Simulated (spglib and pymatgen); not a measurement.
Space group I4/mmm (No. 139); a = 3.9037 Å, b = 3.9037 Å, c = 19.9893 Å, α = 90.00°, β = 90.00°, γ = 90.00°

```json
[
 {"atom": "La", "site": "2a", "symmetry": "4/mmm", "x": "0.0000", "y": "0.0000", "z": "0.0000"},
 {"atom": "La", "site": "4e", "symmetry": "4mm", "x": "0.0000", "y": "0.0000", "z": "0.1772"},
 {"atom": "V", "site": "4e", "symmetry": "4mm", "x": "0.0000", "y": "0.0000", "z": "0.3965"},
 {"atom": "N", "site": "8g", "symmetry": "2mm.", "x": "0.0000", "y": "0.5000", "z": "0.0869"},
 {"atom": "N", "site": "4e", "symmetry": "4mm", "x": "0.0000", "y": "0.0000", "z": "0.3066"}
]
```

Task: Which lines does a powder of this crystal give with Cu Kα radiation (λ = 1.54184 Å)?

Result: Simulated powder pattern, Cu Kα, λ = 1.54184 Å (kinematic, ideal powder, no thermal factors, no anomalous dispersion; the 30 strongest lines at most, above 1 %, up to 2θ = 90°):

```
2θ (°)  I/Imax (%)       hkl
------  ----------  --------
23.22           34     (101)
26.46          4.0     (103)
26.76           16     (006)
32.05          100     (105)
32.44           65     (110)
39.08           11     (107)
42.53           38     (116)
45.37          5.9  (0 0 10)
46.53           34     (200)
47.07          6.2     (109)
52.63          8.1     (211)
54.49           10     (206)
55.14          4.0  (0 0 12)
55.80           12  (1 0 11)
56.87          7.4  (1 1 10)
57.61           37     (215)
62.34          5.4     (217)
65.44          5.8  (1 1 12)
67.01          6.6  (2 0 10)
67.91           10     (220)
68.34          3.8     (219)
74.40          4.3     (226)
74.87          2.7  (1 1 14)
74.95          6.4  (2 0 12)
75.52           10  (2 1 11)
77.08          7.8     (305)
77.29           11     (310)
83.52           10     (316)
85.50          3.3  (2 2 10)
86.43          5.8  (1 0 17)
```

Coordinates from mp-31054 of the Materials Project (computed, not measured). Analysis: spglib and pymatgen, 0.01 Å.
